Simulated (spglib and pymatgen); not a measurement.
Dy₆GaCo₂: one structure

Data:

```cif
data_Co4Dy12Ga2
_chemical_formula_sum 'Dy12 Ga2 Co4'
_space_group_name_H-M_alt 'P 1'
_space_group_IT_number 1
_cell_length_a 8.30265
_cell_length_b 8.30265
_cell_length_c 8.30265
_cell_angle_alpha 112.088
_cell_angle_beta 109.832
_cell_angle_gamma 106.541
loop_
_space_group_symop_operation_xyz
  'x, y, z'
loop_
_atom_site_label
_atom_site_type_symbol
_atom_site_fract_x
_atom_site_fract_y
_atom_site_fract_z
_atom_site_occupancy
Dy1 Dy 0.03305 0.73282 0.30023 1
Dy2 Dy 0.96695 0.26718 0.69977 1
Dy3 Dy 0.43259 0.73282 0.69977 1
Dy4 Dy 0.56741 0.26718 0.30023 1
Dy5 Dy 0.67845 0.87126 0.19281 1
Dy6 Dy 0.32155 0.12874 0.80719 1
Dy7 Dy 0.67845 0.48564 0.80719 1
Dy8 Dy 0.32155 0.51436 0.19281 1
Dy9 Dy 0.18301 0.21749 0.40050 1
Dy10 Dy 0.81699 0.78251 0.59950 1
Dy11 Dy 0.81699 0.21749 0.03448 1
Dy12 Dy 0.18301 0.78251 0.96552 1
Ga1 Ga 0.00000 0.50000 0.50000 1
Ga2 Ga 0.50000 0.00000 0.50000 1
Co1 Co 0.63532 0.50000 0.13532 1
Co2 Co 0.36468 0.50000 0.86468 1
Co3 Co 0.88696 0.88696 0.00000 1
Co4 Co 0.11304 0.11304 0.00000 1
```

Problem. Reduce this cell to its standard setting and name the space group.

Solution. Orthorhombic, point group mmm, Pearson symbol oI36; the primitive cell holds 18 atoms. Sites, in one of the equivalent choices of origin:

Space group Immm (No. 71); a = 9.2750 Å, b = 9.5443 Å, c = 9.9306 Å, α = β = γ = 90.00°

```
atom  site  symmetry       x       y       z
----  ----  --------  ------  ------  ------
Dy      8l       m..  0.0000  0.3002  0.2672
Dy      8m       .m.  0.1928  0.0000  0.3215
Dy      8n       ..m  0.2175  0.1830  0.0000
Ga      2b       mmm  0.5000  0.0000  0.0000
Ga      2d       mmm  0.0000  0.5000  0.0000
Co      4h       m2m  0.0000  0.1353  0.5000
Co      4i       mm2  0.0000  0.0000  0.1130
```

The structure is the DFT-relaxed one (GGA, GGA+U or r2SCAN) of Materials Project entry mp-1106164. (spglib and pymatgen; tolerance 0.01 Å.)
